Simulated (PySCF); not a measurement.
C4H11O2Sn (SMILES CCC[CH2][Sn+]([OH])[OH]), charge +1, singlet, at the geometry of the source list (all electrons, no relativity); PySCF with PBE/STO-3G.

Input for PySCF:
```python
from pyscf import gto, scf, dft

mol = gto.M(
    atom='''
Sn   -0.80250000    0.53970000    2.46330000
C    -0.38160000   -0.62750000    0.29900000
C     0.80960000   -0.06400000   -0.33900000
C     0.94310000   -0.83300000   -1.70170000
C     0.01920000   -0.31730000   -2.78640000
H    -0.30200000   -1.65410000    0.65600000
H    -1.33500000   -0.39060000   -0.17080000
H     0.71340000    0.99970000   -0.56280000
H     1.71760000   -0.24630000    0.23880000
H     1.98000000   -0.68090000   -2.00820000
H     0.79670000   -1.90270000   -1.54650000
H     0.12930000    0.75570000   -2.91980000
H    -1.02530000   -0.54360000   -2.59150000
H     0.28520000   -0.79840000   -3.72580000
O    -1.47020000    2.37980000    2.25180000
H    -1.57660000    2.94000000    3.02960000
O    -0.40020000    0.58030000    4.42450000
H    -0.10070000   -0.13680000    4.98950000
''',
    basis='sto-3g',
    charge=1,
    verbose=3,
)

mf = dft.RKS(mol)
mf.xc = 'pbe'
mf.kernel()
mf.analyze()
```

It wrote (shortened):

```
converged SCF energy = -6269.66218966962
**** MO energy ****
MO #1   energy= -1016.8859324439   occ= 2
MO #2   energy= -148.236360023101  occ= 2
MO #3   energy= -141.106069998789  occ= 2
MO #4   energy= -141.105538981402  occ= 2
MO #5   energy= -141.105304329295  occ= 2
MO #6   energy= -27.2738190497063  occ= 2
MO #7   energy= -24.6793379762213  occ= 2
MO #8   energy= -24.6770240496109  occ= 2
MO #9   energy= -24.6761125303521  occ= 2
MO #10  energy= -18.687954003533   occ= 2
MO #11  energy= -18.6877459490934  occ= 2
MO #12  energy= -16.8905291083636  occ= 2
MO #13  energy= -16.8898826925966  occ= 2
MO #14  energy= -16.8891802763114  occ= 2
MO #15  energy= -16.8876998761278  occ= 2
MO #16  energy= -16.8873643519247  occ= 2
MO #17  energy= -9.91819646352173  occ= 2
MO #18  energy= -9.88592225222521  occ= 2
MO #19  energy= -9.85370581492829  occ= 2
MO #20  energy= -9.82089237319825  occ= 2
MO #21  energy= -4.0885500364221   occ= 2
MO #22  energy= -3.01482599855418  occ= 2
MO #23  energy= -3.01089961074595  occ= 2
MO #24  energy= -3.00772167283646  occ= 2
MO #25  energy= -1.03205911010805  occ= 2
MO #26  energy= -1.02652658355506  occ= 2
MO #27  energy= -0.852713601823633 occ= 2
MO #28  energy= -0.761228656593631 occ= 2
MO #29  energy= -0.691303557486675 occ= 2
MO #30  energy= -0.682800289931549 occ= 2
MO #31  energy= -0.676819424960963 occ= 2
MO #32  energy= -0.669993110037657 occ= 2
MO #33  energy= -0.667915070368059 occ= 2
MO #34  energy= -0.664381599346678 occ= 2
MO #35  energy= -0.62372305425537  occ= 2
MO #36  energy= -0.57942453941212  occ= 2
MO #37  energy= -0.554267349308318 occ= 2
MO #38  energy= -0.530798963258916 occ= 2
MO #39  energy= -0.512860053754462 occ= 2
MO #40  energy= -0.479473354522076 occ= 2
MO #41  energy= -0.462628445323994 occ= 2
MO #42  energy= -0.447244835739869 occ= 2
MO #43  energy= -0.415887028020483 occ= 2
MO #44  energy= -0.392188295461565 occ= 2
MO #45  energy= -0.382222111449729 occ= 2
MO #46  energy= -0.378584537464634 occ= 2
MO #47  energy= -0.355223348331999 occ= 2
MO #48  energy= -0.343948703627044 occ= 2
MO #49  energy= -0.333002685945674 occ= 2
MO #50  energy= -0.311913160011042 occ= 2
MO #51  energy= -0.202166284195122 occ= 0
MO #52  energy= -0.173469801559906 occ= 0
MO #53  energy= -0.0540976798397577 occ= 0
MO #54  energy= 0.000758137013394777 occ= 0
MO #55  energy= 0.166339259529862  occ= 0
MO #56  energy= 0.175524604690761  occ= 0
MO #57  energy= 0.1791130597924    occ= 0
MO #58  energy= 0.187352240702132  occ= 0
 ** Mulliken atomic charges  **
charge of    0Sn =      0.76292
charge of    1C =     -0.05980
charge of    2C =     -0.08899
charge of    3C =     -0.06461
charge of    4C =     -0.15557
charge of    5H =      0.07972
charge of    6H =      0.08162
charge of    7H =      0.06711
charge of    8H =      0.06463
charge of    9H =      0.06878
charge of   10H =      0.05753
charge of   11H =      0.05806
charge of   12H =      0.05241
charge of   13H =      0.06970
charge of   14O =     -0.18410
charge of   15H =      0.18650
charge of   16O =     -0.18609
charge of   17H =      0.19019

WARN: System has nonzero charge 1; the dipole moment is origin-dependent.
Location of origin: [0. 0. 0.]

Dipole moment(X, Y, Z, Debye): -2.30986,  1.02756, 10.44078
```
